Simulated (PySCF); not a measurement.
Si(CCH)2(H)(OH), C4H4OSi, SMILES C(#C)[SiH](O)C#C (PBE0/def2-SVP optimised geometry):

```
10

Si    -0.041    -0.889     0.000
O     -0.496     0.704     0.000
C     -0.682    -1.768     1.479
C     -1.100    -2.342     2.468
C     -0.683    -1.767    -1.479
C     -1.101    -2.341    -2.468
H      1.440    -0.889     0.000
H     -1.440     0.889     0.000
H     -1.468    -2.852     3.341
H     -1.469    -2.850    -3.342
```

Method: PySCF with PBE0/def2-TZVP.

What are the frontier orbital energies and the dipole moment?

HOMO-2 -8.45 eV, HOMO-1 -8.42 eV, HOMO -8.22 eV, LUMO -0.98 eV, LUMO+1 -0.46 eV; dipole moment 1.91 D.

On the same geometry PBE/def2-TZVP (PySCF) gives HOMO-2 -7.23 eV, HOMO-1 -7.18 eV, HOMO -7.00 eV, LUMO -1.88 eV, LUMO+1 -1.40 eV; dipole moment 1.83 D.

Meta-Löwdin charges at PBE0/def2-TZVP: Si1 1.03, O2 -0.74, C3 -0.32, C4 -0.14, C5 -0.32, C6 -0.14, H7 -0.09, H8 0.36, H9 0.18, H10 0.18.
